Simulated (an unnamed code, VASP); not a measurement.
# Cross-check of ZnCo3B between VASP and the unnamed code

Wanted: the spread between two codes on one cell, functional and k mesh. The cell is taken from a series of runs on this material, whose earlier steps may have relaxed, scaled, displaced or heated it; both programs get it as it stands.

Calculated with the unnamed code; plane waves, with VASP 6.6.1 beside it; PBE.

## (1) The starting structure

Symmetry: Pm-3m, No. 221, cubic system. The conventional cell has a = 3.794 Å, b = 3.794 Å, c = 3.794 Å, α = 90.00°, β = 90.00°, γ = 90.00°. Zn has 12 Co at 2.68 Å nearest. Co has 2 B at 1.90 Å and 4 Zn at 2.68 Å and 8 Co at 2.68 Å nearest. Nearest to B lie 6 Co at 1.90 Å. As first built, before any earlier steps moved the atoms or strained the cell (in the runner's words): invented: CdCo3N (Pm-3m) with Zn for Cd, B for N. Farther neighbours are not listed.

## (2) the unnamed code: relaxation of cell and atoms, PBE

The unnamed code runs on its default PAW (the set named soft_2) files.

The relaxed volume is the usual yardstick between codes: in a stiff, nearly cubic crystal its relative difference is about their pressure difference at one cell divided by the bulk modulus.

input.yaml reads:

```yaml
crystal:
  lattice:
    - [3.79352195, 0.0, 0.0]
    - [0.0, 3.79352195, 0.0]
    - [0.0, 0.0, 3.79352195]
  atoms:
    - { symbol: Zn, position: [0.0, 0.0, 0.0] }
    - { symbol: Co, position: [0.0, 0.5, 0.5], spin: 2.0 }
    - { symbol: Co, position: [0.5, 0.0, 0.5], spin: 2.0 }
    - { symbol: Co, position: [0.5, 0.5, 0.0], spin: 2.0 }
    - { symbol: B, position: [0.5, 0.5, 0.5] }
magnetization:
  spin_polarized: true
kpoints:
  mp_grid: { grid: [10, 10, 10] }
hamiltonian:
  xc: pbe
scf:
  occupations: { method: fermi_dirac, width: 0.15 }
  lower_state_search: "off"
relax:
  adjacent_minimum: "off"
  f_tol: 0.01
  max_steps: 60
  cell: {}
```

Launch:

```sh
$ dft run input.yaml --threads 2 --pin off --max-ram 5120MiB --backend cpu --events-out ev --progress --plain --runs-dir out
```

Numbers of over 12 decimals in the logs are rounded to 6 here.

The log of the run:

```text
band count auto-derived: 45 (N_el = 66.0; filled up to band 33; 44 by the electrons, moments and atoms)
Engine: dft, aarch64-unknown-linux-gnu
Pseudopotentials: kind: paw
Pseudopotential: Zn, paw, valence charge 12, recommended cutoff 420 eV (normal), Zn.paw
Pseudopotential: Co, paw, valence charge 17, recommended cutoff 420 eV (normal), Co.paw
Pseudopotential: B, paw, valence charge 3, recommended cutoff 420 eV (normal), B.paw
Functional definition: PBE
  parameter kappa = 0.804
  parameter beta = 0.066725
  exchange = pbe_x(kappa = kappa, mu = beta*pi^2/3)
  correlation = pbe_c(beta = beta)
Crystal: 5 atoms, lattice volume = 54.592 Å³
Basis set: ecut = 420 eV, 1045 PW (Γ), exchange–correlation on 54×54×54 points (8 copies of the dense FFT grid, shifted against one another)
Bands: 45, of which v1, the nominal top of the filled ones, is band 33 counted from 1 (32 counted from 0)
Symmetry: 48 space group operations
Space group: Pm-3m (ITA 221), of the structure as read, at distance tolerance 3.8e-5 Å
Magnetic group: BNS 221.92 (UNI 1594), of the structure as read, at distance tolerance 3.8e-5 Å
k-points: 56 of 1000
Non-local potential: Zn, projectors of the file, l = 0: 2, l = 1: 2, l = 2: 3, l = 3: 1
Non-local potential: Co, projectors of the file, l = 0: 3, l = 1: 2, l = 2: 3, l = 3: 1
Non-local potential: B, projectors of the file, l = 0: 2, l = 1: 2, l = 2: 1
PAW form: soft (Blöchl's): semilocal exchange-correlation on the pseudo side does not see the compensation charge
PAW one-centre angular grid: Zn, 590 points (default); XC on 64 Gauss nodes
PAW one-centre angular grid: Co, 590 points (default); XC on 64 Gauss nodes
PAW one-centre angular grid: B, 110 points (default); XC on 64 Gauss nodes
Initial density: superposition of atomic densities (chi_scale 0.1, normalization cell)
Starting moments: Σ|m| = 6 μB on 3 of 5 sites
Initial wavefunctions: pseudopotential atomic-orbital guess
Functional: x = pbe(κ = 0.804, μ = 0.219515), c = pbe(β = 0.066725)
SCF iter   1: F=—  HF=-18856.402253 eV  |F-HF|=—  |Δ(HF+E_count)|=         —  Δρ=7.77e-2 (↑6.58e-2 ↓7.77e-2)  dr2=1.33e1  dr2_m=1.14e0  M=3.989 μB ∫|m|=4.305 μB  β_m=0.30  ethr=3.10e-3  ⟨swp⟩=6.4  Hψ=18059  notcnv=0  defer=48
preconditioner: auto → Kerker (q_TF=auto, 2.816 Å⁻¹)  [metal: Δε(μ)=0.001 eV  Ē_g=9.596 eV  σ=0.150 eV  W_gap=0.00  n_scr=18 (ndim 8)  ℏωp=32.6 eV  f_vac=0.000  D(μ)=5.76/eV (n_scr^D=80)]
spin=Collinear: Kerker preconditioning applied to the charge; magnetization (m = ρ↑ − ρ↓) channel mixes plain (no charge-response kernel on spin).
SCF iter   2: F=—  HF=-18854.848043 eV  |F-HF|=—  |Δ(HF+E_count)|=    1.55e0  Δρ=5.37e-2 (↑5.36e-2 ↓5.37e-2)  dr2=5.21e0  dr2_m=9.96e-1  M=3.565 μB ∫|m|=4.037 μB  β_m=0.30  ethr=3.10e-3  ⟨swp⟩=2.4  Hψ=9153  notcnv=0  defer=262
SCF iter   3: F=—  HF=-18853.770463 eV  |F-HF|=—  |Δ(HF+E_count)|=    1.08e0  Δρ=5.30e-2 (↑3.97e-2 ↓5.30e-2)  dr2=1.50e0  dr2_m=9.72e-1  M=3.152 μB ∫|m|=3.736 μB  β_m=0.30  ethr=3.10e-3  ⟨swp⟩=2.4  Hψ=6872  notcnv=0  defer=247
SCF iter   4: F=—  HF=-18853.490647 eV  |F-HF|=—  |Δ(HF+E_count)|=   2.80e-1  Δρ=4.00e-2 (↑3.81e-2 ↓4.00e-2)  dr2=2.18e-1  dr2_m=7.30e-1  M=2.940 μB ∫|m|=3.574 μB  β_m=0.30  ethr=2.27e-3  ⟨swp⟩=2.5  Hψ=6733  notcnv=0  defer=246
SCF iter   5: F=—  HF=-18853.503372 eV  |F-HF|=—  |Δ(HF+E_count)|=   1.27e-2  Δρ=3.33e-2 (↑3.33e-2 ↓3.26e-2)  dr2=6.19e-2  dr2_m=5.26e-1  M=2.789 μB ∫|m|=3.446 μB  β_m=0.30  ethr=3.30e-4  ⟨swp⟩=2.1  Hψ=6427  notcnv=0  defer=223
SCF iter   6: F=—  HF=-18853.537430 eV  |F-HF|=—  |Δ(HF+E_count)|=   3.41e-2  Δρ=2.88e-2 (↑2.88e-2 ↓2.41e-2)  dr2=1.59e-2  dr2_m=3.48e-1  M=2.700 μB ∫|m|=3.361 μB  β_m=0.30  ethr=9.37e-5  ⟨swp⟩=2.0  Hψ=8281  notcnv=0  defer=223
SCF iter   7: F=—  HF=-18853.563703 eV  |F-HF|=—  |Δ(HF+E_count)|=   2.63e-2  Δρ=2.44e-2 (↑2.44e-2 ↓2.14e-2)  dr2=6.28e-3  dr2_m=2.61e-1  M=2.596 μB ∫|m|=3.256 μB  β_m=0.30  ethr=2.41e-5  ⟨swp⟩=1.1  Hψ=5948  notcnv=0  defer=216
SCF iter   8: F=—  HF=-18853.579458 eV  |F-HF|=—  |Δ(HF+E_count)|=   1.58e-2  Δρ=1.98e-2 (↑1.93e-2 ↓1.98e-2)  dr2=7.25e-4  dr2_m=1.91e-1  M=2.516 μB ∫|m|=3.169 μB  β_m=0.30  ethr=9.51e-6  ⟨swp⟩=2.5  Hψ=8329  notcnv=0  defer=216
SCF iter   9: F=—  HF=-18853.593069 eV  |F-HF|=—  |Δ(HF+E_count)|=   1.36e-2  Δρ=1.78e-2 (↑1.63e-2 ↓1.78e-2)  dr2=1.05e-3  dr2_m=1.45e-1  M=2.441 μB ∫|m|=3.087 μB  β_m=0.30  ethr=1.10e-6  ⟨swp⟩=2.0  Hψ=7876  notcnv=0  defer=216
Mixer restart at iter 9: flushing history
spin-set hold released at iteration 9 (site moments contracting): the magnetisation degrees of freedom join the quasi-Newton model from the next iteration; the mixer history was flushed
SCF iter  10: F=—  HF=-18853.602547 eV  |F-HF|=—  |Δ(HF+E_count)|=   9.48e-3  Δρ=1.51e-2 (↑1.41e-2 ↓1.51e-2)  dr2=6.77e-4  dr2_m=1.07e-1  M=2.385 μB ∫|m|=3.019 μB  β_m=0.36  ethr=1.10e-6  ⟨swp⟩=2.2  Hψ=6917  notcnv=0  defer=216
[...]
SCF iter   4: F=—  HF=-18853.627510 eV  |F-HF|=—  |Δ(HF+E_count)|=   5.09e-7  Δρ=4.26e-5 (↑1.21e-5 ↓4.26e-5)  dr2=1.28e-6  dr2_m=1.57e-7  M=2.076 μB ∫|m|=2.561 μB  β_m=0.62  ethr=5.01e-9  ⟨swp⟩=2.0  Hψ=6792  notcnv=0
iter 5 did not close the SCF: its close was put off for a magnetic moment that had not settled (scf_convergence_deferred on its scf_iter line)
SCF iter   5: F=-18853.627510 eV  HF=-18853.627510 eV  |F-HF|=1.63e-7  |Δ(HF+E_count)|=   1.51e-7  Δρ=1.52e-5 (↑1.33e-5 ↓1.52e-5)  dr2=1.25e-7  dr2_m=4.51e-8  M=2.076 μB ∫|m|=2.562 μB  β_m=0.63  ethr=3.08e-10  ⟨swp⟩=3.0  Hψ=18437  notcnv=0
SCF iter   6: F=-18853.627510 eV  HF=-18853.627510 eV  |F-HF|=1.05e-7  |Δ(HF+E_count)|=   1.43e-8  Δρ=1.50e-5 (↑1.50e-5 ↓7.71e-6)  dr2=1.57e-7  dr2_m=7.07e-9  M=2.076 μB ∫|m|=2.562 μB  ethr=1.90e-10  ⟨swp⟩=2.5  Hψ=16306  notcnv=0
SCF 2 converged in 6 iterations: F = -18853.627510 eV  dr2 = 1.57e-7
  greatest PAW one-centre occupation: 1.001 electrons in one spin orbital (limit 2), on the Co atom at site 3 (counted from 0), in its partial waves of l = 1
relax step   2: F+E_penalty+E_count = -18853.62750955 eV  Δ(F+E_penalty+E_count) = -3.790e-6 eV  max|allowed force component| = 1.133e-29 eV/Å  Δτ_max = 0.0000 Å  P = +0.145 GPa  Ω = 54.635 Å³  energy of the carried Pulay correction = -5.344e-5 eV  (6 SCF iters, dr2 threshold 2.03e-7 eV, accepted)
[...]
relax step   3: F+E_penalty+E_count = -18853.62747372 eV  Δ(F+E_penalty+E_count) = +3.582e-5 eV  max|allowed force component| = 4.287e-29 eV/Å  Δτ_max = 0.0000 Å  P = -0.003 GPa  Ω = 54.679 Å³  energy of the carried Pulay correction = -1.087e-4 eV  (7 SCF iters, dr2 threshold 5.24e-8 eV, accepted)
[...]
relax step   4: F+E_penalty+E_count = -18853.62759976 eV  Δ(F+E_penalty+E_count) = -1.260e-4 eV  max|allowed force component| = 3.641e-29 eV/Å  Δτ_max = 0.0000 Å  P = -0.001 GPa  Ω = 54.679 Å³  stress off target by 1.16e-3 GPa  SCF on the basis re-selected at this cell (its energy is not comparable with the rows above)  (7 SCF iters)
basis re-selected at this cell: Δ(F+E_penalty+E_count) = -1.260e-4 eV, ΔP = +0.002 GPa vs the last step (what re-selecting the basis moved, of the pressure what is left beyond the Pulay correction that the steps carried, after the strain that the cell walked since its last selection, with what the two solves' SCF thresholds leave and, on support functions, any second-order correction that the steps lacked; it is no m [...]
SCF converged after 7 iterations
Magnetization: 2.0781 μB (34.0391 up, 31.9609 down)
Absolute magnetization: 2.5639 μB (∫|ρ↑−ρ↓|, with the PAW one-centre terms)
Spin contamination: 0.0376 ħ² per cell (⟨S²⟩ above its minimum at these occupations)
Per-site moments (μB) at R_I (Å): [(-0.036776, 1.107087), (0.724357, 0.782829), (0.724357, 0.782829), (0.724357, 0.782829), (-0.061280, 0.782829)]
Free energy (F): -18853.627600 eV
Harris-Foulkes:  -18853.627600 eV  (|F-HF|=2.91e-11)
Internal energy: -18853.240554 eV  (E = F + TS)
E sigma→0 (E₀):  -18853.434077 eV
Entropy (-TS):   -0.387046 eV (-77.409 meV/atom)
Fermi energy:    14.967512 eV
--- Per-component energies (eV) ---
  E_band       = -777.433456
  E_kinetic    = 1543.714672
  E_local      = -10992.486254  (includes V_loc(G=0)·N_el)
  E_nonlocal   = 1992.732040
  E_hartree    = 4626.598239
  E_xc         = -646.907114
  E_vxc        = -706.421858  (∫ρ·V_xc dr)
  E_paw        = -6453.333814  (= ΣΔE_a)
  E_vpaw       = -1868.169270  (= ΣTr[D̂ρ^β])
  E_aug_tail   = -0.000195  (compensation charges beyond the density's cutoff)
  E_ewald      = -8923.558128
  E_smearing   = -0.387046  (= −TS)
  E_closure    = -0.000000  (closes the sum)
  Σ components = -18853.627600   (vs F -18853.627600, Δ=0.00e0)
--- Forces (eV/Å), atoms counted from 1 ---
  atom   1  Zn     0.00000000    -0.00000000     0.00000000
  atom   2  Co     0.00000000     0.00000000    -0.00000000
  atom   3  Co    -0.00000000    -0.00000000     0.00000000
  atom   4  Co     0.00000000    -0.00000000     0.00000000
  atom   5  B     -0.00000000     0.00000000    -0.00000000
  max |Σ_I F_I| component: 7.04e-29 eV/Å
--- Stress (GPa, compression-positive) ---
       -0.001160       0.000000      -0.000000
        0.000000      -0.001160      -0.000000
        0.000000      -0.000000      -0.001160
  P = ⅓ Tr σ = -0.0012 GPa (-0.012 kbar)
--- Relaxed structure (3 steps of the walk, 3 accepted, 1 SCFs on fresh bases) ---
  F+E_penalty+E_count = -18853.62759976 eV   max|allowed force component| = 3.641e-29 eV/Å   (the final SCF, on the basis selected at the relaxed cell)
  cell:  # Å, volume = 54.6788 Å³
    - [3.795534, 0, 0]
    - [0, 3.795534, 0]
    - [0, 0, 3.795534]
  atoms:
    - { symbol: Zn, position: [0, 0, 0] }
    - { symbol: Co, position: [0, 0.5, 0.5] }
    - { symbol: Co, position: [0.5, 0, 0.5] }
    - { symbol: Co, position: [0.5, 0.5, 0] }
    - { symbol: B, position: [0.5, 0.5, 0.5] }
```

The job ended after 30 s (2 threads of Arm Neoverse V2, shared host; peak memory 0.49 GiB).

[end of part 1 of 2]

[Lines on the potential files, build, host, timing and source positions are cut from VASP's logs without a mark.]

[Logs are printed without paths, hosts, clocks, repeated set-up lines and the standing remarks that a program may print on its own settings, such as how far it seeks lower states.]

[Hosts, paths, dates, database ids (printed as entryN), source tags and the programs' standing remarks are cut or masked in the printed files.]

[VASP runs that did not converge can be left out without a line of their own.]
